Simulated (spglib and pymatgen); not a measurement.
Lu$_{2}$V$_{2}$O$_{7}$: cubic, a = 9.8613 Å, b = 9.8613 Å, c = 9.8613 Å, α = 90.00°, β = 90.00°, γ = 90.00°.

Compute d for (-1 3 -2) and (2 0 -1) and their interplanar angle.

d(-1 3 -2) = 2.636 Å, d(2 0 -1) = 4.410 Å, angle between normals 90.0°; both lie in the zone [-3 -5 -6].

Give the spacings of the planes (1 -1 2) and (-2 3 2) and the angle between them.

d(1 -1 2) = 4.026 Å, d(-2 3 2) = 2.392 Å, angle between normals 95.7°; both lie in the zone [-8 -6 1].

Give the spacings of the planes (1 2 -1) and (-2 3 0) and the angle between them.

d(1 2 -1) = 4.026 Å, d(-2 3 0) = 2.735 Å, angle between normals 63.1°; both lie in the zone [327].

Coordinates from mp-20406 of the Materials Project (computed, not measured). (spglib and pymatgen; tolerance 0.01 Å.)
